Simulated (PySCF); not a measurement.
Gas-phase reaction: Si(OH)₄ + 3 SiF₄.NH₃ ⇌ 3 H + 4 SiF₃OH + 3 NH₂

Energies from PySCF, thermal terms from the rigid-rotor harmonic-oscillator model, ideal gas at 1 bar. † marks an energy on the PBE0/def2-TZVP geometry and frequencies. MP2 freezes the core. Open shells (unrestricted): H (multiplicity 2), NH₂ (multiplicity 2); the rest are closed-shell singlets. Adducts (SiF₄.NH₃) have no counterpoise correction, and HF, PBE, BLYP, B3LYP and PBE0 lack dispersion. SiF₄.NH₃, SiF₃OH: computed as isolated molecules; such fragments, hydroxides, amides, oligomers or adducts are transient or little studied in the gas. MP2 isn't extrapolated to the basis-set limit.

HF/def2-TZVP† gives ΔH°(298 K) = 913 kJ.

Problem. What do r2SCAN/def2-TZVP†, BLYP/def2-TZVP†, MP2/def2-TZVPP† give?

Solution. r2SCAN/def2-TZVP†: 1375 kJ; BLYP/def2-TZVP†: 1307 kJ; MP2/def2-TZVPP†: 1408 kJ. For scale, ΔH°(298 K) is 913 kJ at this level, 1429 kJ at ωB97M-V/def2-TZVP†, and runs from 913 to 1720 kJ over the 19 levels computed.
